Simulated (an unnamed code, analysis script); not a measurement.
# Free-standing triangular W monolayer, spacing 3.288 Å: E(M) from dE/dM

For a free-standing triangular W monolayer, spacing 3.288 Å, rebuild E(M) from the holding fields alone, and find where a free run should settle.

Program: the unnamed code. Level of theory: PBEsol, PAW set soft_1 (files made for PBE). Results are calculated unless marked as measured.

## 1. Set-up

The cell holds 1 atom: 1 W. Cell: a = 3.288 Å, b = 3.288 Å, c = 14.000 Å, α = 90.0°, β = 90.0°, γ = 120.0°. An idealised lattice of chosen spacing, in vacuum. Vacuum lies along c.

## 2. One of the runs

File input.yaml:

```yaml
crystal:
  lattice:
    - [3.288, 0.0, 0.0]
    - [-1.644, 2.847492, 0.0]
    - [0.0, 0.0, 14.0]
  atoms:
    - { symbol: W, position: [0.0, 0.0, 0.5], spin: 0.193 }
magnetization:
  spin_polarized: true
  initial_magnetization: 0.193
  spin_locking: { lock_magnetization: hard }
kpoints:
  mp_grid: { grid: [19, 19, 1] }
hamiltonian:
  xc: pbesol
  pseudopotentials: { kind: paw, paw: { folder: soft_1 }, xc_functional: pbe }
scf:
  occupations: { method: fermi_dirac, width: 0.1 }
  max_iter: 120
  convergence: { dr2_threshold: 1.0e-08 }
  lower_state_search: "off"
basis:
  ecutwfc: 420.0
```

Command:

```console
dft run input.yaml --threads 1 --pin off --max-ram 2560MiB --backend cpu --events-out ev --progress --plain --runs-dir out
```

Numbers of over 12 decimals in the logs are rounded to 6 here.

The program printed:

```text
Engine: dft, aarch64-unknown-linux-gnu
Pseudopotentials: kind: paw
Pseudopotential: W, paw, valence charge 14, recommended cutoff 420 eV (normal), soft_1/W.paw
Functional definition: PBEsol
  exchange = pbesol_x
  correlation = pbesol_c
Crystal: 1 atoms, lattice volume = 131.076 Å³
Basis set: ecut = 420 eV, 2627 PW (Γ)
[...]
E_nonlocal   = -21.090866
  E_hartree    = 1918.081366
  E_xc         = -256.853130
  E_vxc        = -219.271383  (∫ρ·V_xc dr)
  E_paw        = -8450.635110  (= ΣΔE_a)
  E_vpaw       = -163.575877  (= ΣTr[D̂ρ^β])
  E_aug_tail   = 0.000151  (compensation charges beyond the density's cutoff)
  E_ewald      = 401.391045
  E_core_change = 0.221858  (= ΣΔE_core)
  E_smearing   = -0.120565  (= −TS)
  E_closure    = 0.000000  (closes the sum)
  Σ components = -10251.519129   (vs F -10251.519129, Δ=0.00e0)
[key lines of the parts left out:]
SCF converged after 12 iterations
Magnetization: 0.1930 μB (7.0965 up, 6.9035 down)
Free energy (F): -10251.519129 eV
Fermi energy:    -1.673751 (↑ -1.804073, ↓ -1.543430) eV
```

Run time: 6.5 s. Hardware: 1 thread of Arm Neoverse V1, shared host; peak memory 0.42 GiB.

## 3. The table

The runs differ in the fixed total moment M alone. Energies count from a run without spin. The field is B = (E_F↑ − E_F↓)/2μB.

| M (μB a cell) | E (meV a cell) | B (T) |
| --- | --- | --- |
| 0.193 | -14.86 | -2251 |
| 0.386 | -44.10 | -2829 |
| 0.58 | -75.85 | -2750 |
| 0.773 | -104.43 | -2326 |
| 0.966 | ? | -1740 |
| 1.159 | -143.29 | -1147 |
| 1.353 | -153.17 | -625 |
| 1.546 | -157.60 | -181 |
| 1.739 | -157.47 | 192 |
| 1.932 | -153.60 | 489 |
| 2.126 | -146.82 | 705 |

Wanted: E at M = 0.966 μB.

## 4. The relation

Moving δN electrons from the down to the up channel costs (E_F↑ − E_F↓) δN and raises M by 2 μB δN, so dE/dM = (E_F↑ − E_F↓)/2μB = B, and one tesla is 0.05788 meV per μB. Between neighbours the trapezoid rule gives ΔE ≈ ½ (B₁ + B₂) ΔM × 0.05788:

| from M | to M | ΔE by the rule (meV) | ΔE of the runs (meV) |
| --- | --- | --- | --- |
| 0.193 | 0.386 | -28.38 | -29.24 |
| 0.386 | 0.58 | -31.32 | -31.75 |
| 0.58 | 0.773 | -28.35 | -28.58 |
| 0.773 | 0.966 | -22.71 | ? |
| 0.966 | 1.159 | -16.13 | ? |
| 1.159 | 1.353 | -9.95 | -9.87 |
| 1.353 | 1.546 | -4.50 | -4.44 |
| 1.546 | 1.739 | 0.06 | 0.13 |
| 1.739 | 1.932 | 3.80 | 3.88 |
| 1.932 | 2.126 | 6.70 | 6.78 |

So E(0.966) ≈ -104.43 + ½ × (-2326 + -1740) × 0.193 × 0.05788 = -127.1 meV.

## 5. Where the field vanishes

B changes sign from negative to positive between 1.546 and 1.739 μB, a minimum of E. Linear interpolation puts B = 0 at M = 1.546 + 181 × 0.193 / 373 = 1.64 μB.

## 6. Results

* predicted energy: -127 meV
* computed energy: -127 meV
* moment at B = 0, by hand and by a free run: 1.64 and 1.64 μB

**Reading.** The rule predicts -127.1 meV, and the run gave -127.2 meV; the trapezoid rule takes B as linear between the points. A free run settled at 1.64 μB, against 1.64 μB by hand. Only parallel starts were used; spin–orbit coupling and spin fluctuations are left out. Energies are free energies at a smearing of 0.1 eV, and with partly filled levels differences shift, at times strongly, as the smearing goes to zero. The cell was taken as built, with atoms unrelaxed. In doubt: the program's search for lower states was switched off, so a lower magnetic state than those reached may exist.

[Logs and program files are shortened in this print: banners, set-up blocks, solver, clock and traceback lines can be left out without a mark of their own.]

[Logs are printed without paths, hosts, clocks, repeated set-up lines and the standing remarks that a program may print on its own settings, such as how far it seeks lower states.]

[Hosts, paths, dates, database ids (printed as entryN), source tags and the programs' standing remarks are cut or masked in the printed files.]
